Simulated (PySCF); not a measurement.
Gas-phase reaction: 2 CH3SH + SO + HCOOH → 5 H2 + 3 COS

Method: PySCF energies plus ideal-gas RRHO corrections (1 bar). † marks an energy on the PBE0/def2-TZVP geometry and frequencies; other levels use their own. MP2 freezes the core. 6-31G* has spherical d functions here. Open shells (unrestricted): SO (multiplicity 3); the rest are closed-shell singlets. MP2 isn't extrapolated to the basis-set limit; its ΔH°(298 K) is -104.9 kJ in def2-SVP and -70.8 kJ in def2-TZVPP. The harmonic model lacks anharmonicity and excited electronic states, which grow with temperature; levels with a mode under 35 cm⁻¹ are left out. Internal rotation in CH3SH, HCOOH is treated as a harmonic vibration of one conformer, which makes the entropy rough.

```tsv
level	ΔE electronic, kJ	ΔH°(298 K), kJ	ΔS°(298 K), J/K	ΔG°(800 K), kJ
BLYP/def2-TZVP†	-21	-125	369	-441
HF/6-31G*	192	73	370	-246
M06-2X/def2-TZVP†	87	-16	369	-332
MP2/def2-SVP†	-2	-105	369	-421
MP2/def2-TZVPP†	32	-71	369	-387
PBE/def2-SVP	48	-50	372	-368
PBE/def2-TZVP†	57	-46	369	-362
PBE0/def2-SVP†	133	30	369	-286
PBE0/def2-TZVP	137	33	369	-283
r2SCAN/def2-TZVP†	68	-35	369	-352
```
ΔH° is lowest at BLYP/def2-TZVP† and highest at HF/6-31G*. No reference value is set beside these.
